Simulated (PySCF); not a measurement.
Gas-phase reaction: 3 CH3SH + H2 + C3H4 (cyclic) ⇌ 3 (CH3)2S

Method: PySCF energies plus ideal-gas RRHO corrections (1 bar). † marks an energy on the PBE0/def2-TZVP geometry and frequencies; other levels use their own. MP2 freezes the core. 6-31G* has spherical d functions here. All species are closed-shell singlets. MP2 isn't extrapolated to the basis-set limit.

| level | ΔH°(298 K), kJ |
|---|---|
| BLYP/def2-TZVP† | -288 |
| HF/6-31G* | -352 |
| MP2/def2-TZVPP† | -334 |
| PBE0/def2-SVP† | -338 |
| r2SCAN/def2-TZVP† | (withheld) |
| LDA/def2-TZVP† | (withheld) |
| ωB97M-V/def2-TZVP† | (withheld) |

Question: Complete the blanks.

Answer: 
- r2SCAN/def2-TZVP†, ΔH°(298 K), kJ: -340
- LDA/def2-TZVP†, ΔH°(298 K), kJ: -379
- ωB97M-V/def2-TZVP†, ΔH°(298 K), kJ: -334
